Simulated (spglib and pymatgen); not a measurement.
V2CdO6 structure problem

An unreduced description of a crystal follows.

```yaml
crystal:
  lattice:
    - [2.99754, -3.88407, -0.79146]
    - [-1.76095, -4.14246, 13.65963]
    - [-4.61481, -3.24003, -1.57751]
  atoms:
    - { symbol: Cd, position: [0.67526, 0.94794, 0.35574] }
    - { symbol: Cd, position: [0.67526, 0.44794, 0.85574] }
    - { symbol: Cd, position: [0.17526, 0.94794, 0.79178] }
    - { symbol: Cd, position: [0.17526, 0.44794, 0.29178] }
    - { symbol: O, position: [0.31930, 0.70178, 0.92286] }
    - { symbol: O, position: [0.31930, 0.69410, 0.42286] }
    - { symbol: O, position: [0.81930, 0.70178, 0.22466] }
    - { symbol: O, position: [0.03122, 0.19410, 0.92286] }
    - { symbol: O, position: [0.31203, 0.03808, 0.45408] }
    - { symbol: O, position: [0.81930, 0.69410, 0.72466] }
    - { symbol: O, position: [0.90683, 0.05423, 0.15177] }
    - { symbol: O, position: [0.44369, 0.55423, 0.65177] }
    - { symbol: O, position: [0.03849, 0.53808, 0.95408] }
    - { symbol: O, position: [0.53849, 0.85780, 0.69344] }
    - { symbol: O, position: [0.53849, 0.53808, 0.19344] }
    - { symbol: O, position: [0.94369, 0.84165, 0.99575] }
    - { symbol: O, position: [0.40683, 0.34165, 0.49575] }
    - { symbol: O, position: [0.94369, 0.55423, 0.49575] }
    - { symbol: O, position: [0.40683, 0.05423, 0.99575] }
    - { symbol: O, position: [0.81203, 0.03808, 0.69344] }
    - { symbol: O, position: [0.53122, 0.19410, 0.22466] }
    - { symbol: O, position: [0.44369, 0.84165, 0.15177] }
    - { symbol: O, position: [0.81203, 0.35780, 0.19344] }
    - { symbol: O, position: [0.03122, 0.20178, 0.42286] }
    - { symbol: O, position: [0.90683, 0.34165, 0.65177] }
    - { symbol: O, position: [0.31203, 0.35780, 0.95408] }
    - { symbol: O, position: [0.53122, 0.20178, 0.72466] }
    - { symbol: O, position: [0.03849, 0.85780, 0.45408] }
    - { symbol: V, position: [0.20404, 0.11543, 0.25647] }
    - { symbol: V, position: [0.14648, 0.78045, 0.25647] }
    - { symbol: V, position: [0.20404, 0.28045, 0.75647] }
    - { symbol: V, position: [0.70404, 0.28045, 0.39105] }
    - { symbol: V, position: [0.70404, 0.11543, 0.89105] }
    - { symbol: V, position: [0.64648, 0.78045, 0.89105] }
    - { symbol: V, position: [0.64648, 0.61543, 0.39105] }
    - { symbol: V, position: [0.14648, 0.61543, 0.75647] }
```

### Question
What is the symmetry of this crystal? Give space group, standard cell and sites.

### Answer
Orthorhombic, point group mmm, Pearson symbol oP36; the primitive cell holds 36 atoms. Sites, in one of the equivalent choices of origin:

Space group Pbcn (No. 60); a = 14.382 Å, b = 5.855 Å, c = 4.970 Å, α = β = γ = 90.00°

| atom | site | symmetry | x | y | z |
|---|---|---|---|---|---|
| V | 8d | 1 | 0.3325 | 0.1827 | 0.2788 |
| Cd | 4c | .2. | 0.0000 | 0.2180 | 0.2500 |
| O | 8d | 1 | 0.2462 | 0.3491 | 0.1060 |
| O | 8d | 1 | 0.5901 | 0.3803 | 0.1132 |
| O | 8d | 1 | 0.1063 | 0.4220 | 0.4816 |

Coordinates from mp-556313 of the Materials Project (computed, not measured). By spglib and pymatgen, symprec 0.01 Å.
